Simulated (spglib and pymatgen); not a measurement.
Space group Cmcm (No. 63); a = 12.9616 Å, b = 7.5072 Å, c = 9.4383 Å, α = β = γ = 90.00°

```json
[
 {"atom": "Ho", "site": "8g", "symmetry": "..m", "x": "0.3358", "y": "0.3334", "z": "0.2500"},
 {"atom": "Ga", "site": "4c", "symmetry": "m2m", "x": "0.0000", "y": "0.1297", "z": "0.2500"},
 {"atom": "Ga", "site": "16h", "symmetry": "1", "x": "0.1670", "y": "0.1675", "z": "0.0797"},
 {"atom": "Ga", "site": "8f", "symmetry": "m..", "x": "0.0000", "y": "0.6667", "z": "0.0672"},
 {"atom": "Ga", "site": "8g", "symmetry": "..m", "x": "0.1032", "y": "0.4417", "z": "0.2500"},
 {"atom": "Ir", "site": "8e", "symmetry": "2..", "x": "0.3285", "y": "0.0000", "z": "0.0000"},
 {"atom": "Ir", "site": "4a", "symmetry": "2/m..", "x": "0.0000", "y": "0.0000", "z": "0.0000"}
]
```

Task: How many optical modes are there at Γ, of which symmetry, and which show in IR and Raman spectra?

Result: Point group mmm, 28 atoms in the primitive cell, 84 modes. Γ = 11Ag + 11B1g + 8B2g + 9B3g + 8Au + 12B1u + 14B2u + 11B3u. Acoustic: B1u + B2u + B3u. IR active: 11B1u + 13B2u + 10B3u. Raman active: 11Ag + 11B1g + 8B2g + 9B3g. Silent: 8Au. (Labels as in phonopy's character tables, standard setting.)

Task: Which tensor components does the point group allow?

Result: 
* **Point group**: mmm
* **Centre of inversion**: yes
* **Chiral (Sohncke) group**: no
* **Spontaneous polarisation**: forbidden
* **Dielectric tensor**: 3 independent; non-zero ε11, ε22, ε33
* **Piezoelectric tensor**: all zero
* **Elastic tensor**: 9 independent; non-zero C11, C12, C13, C22, C23, C33, C44, C55, C66

(Cartesian frame: a along x, b in the xy plane; Voigt indices.)

Coordinates from mp-1212420 of the Materials Project (computed, not measured). Analysis: spglib and pymatgen, 0.01 Å.
